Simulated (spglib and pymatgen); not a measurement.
```
CELL_PARAMETERS angstrom
      8.75741     0.00000     0.00000
     -4.37871     7.58414     0.00000
      0.00000     0.00000     5.97356
ATOMIC_POSITIONS crystal
  Zr 0.70656 0.00000 0.25000
  Zr 0.29344 0.00000 0.75000
  Zr 0.70656 0.70656 0.75000
  Zr 0.29344 0.29344 0.25000
  Zr 0.00000 0.70656 0.25000
  Zr 0.00000 0.29344 0.75000
  Zr 0.33333 0.66667 0.50000
  Zr 0.66667 0.33333 0.50000
  Zr 0.66667 0.33333 0.00000
  Zr 0.33333 0.66667 0.00000
  In 0.36837 0.00000 0.25000
  In 0.63163 0.00000 0.75000
  In 0.36837 0.36837 0.75000
  In 0.63163 0.63163 0.25000
  In 0.00000 0.36837 0.25000
  In 0.00000 0.63163 0.75000
  Ag 0.00000 0.00000 0.50000
  Ag 0.00000 0.00000 0.00000
```

Q: Give it as an XYZ file.

A: 
```xyz
18
Lattice="8.7574 0.0000 0.0000 -4.3787 7.5841 0.0000 0.0000 0.0000 5.9736" Properties=species:S:1:pos:R:3 pbc="T T T"
Zr     6.1876     0.0000     1.4934
Zr     2.5698     0.0000     4.4802
Zr     3.0938     5.3586     4.4802
Zr     1.2849     2.2255     1.4934
Zr    -3.0938     5.3586     1.4934
Zr    -1.2849     2.2255     4.4802
Zr     0.0000     5.0561     2.9868
Zr     4.3787     2.5280     2.9868
Zr     4.3787     2.5280     0.0000
Zr     0.0000     5.0561     0.0000
In     3.2260     0.0000     1.4934
In     5.5314     0.0000     4.4802
In     1.6130     2.7938     4.4802
In     2.7657     4.7904     1.4934
In    -1.6130     2.7938     1.4934
In    -2.7657     4.7904     4.4802
Ag     0.0000     0.0000     2.9868
Ag     0.0000     0.0000     0.0000
```

Coordinates from mp-1190397 of the Materials Project (computed, not measured). Worked out with spglib and pymatgen to 0.01 Å.
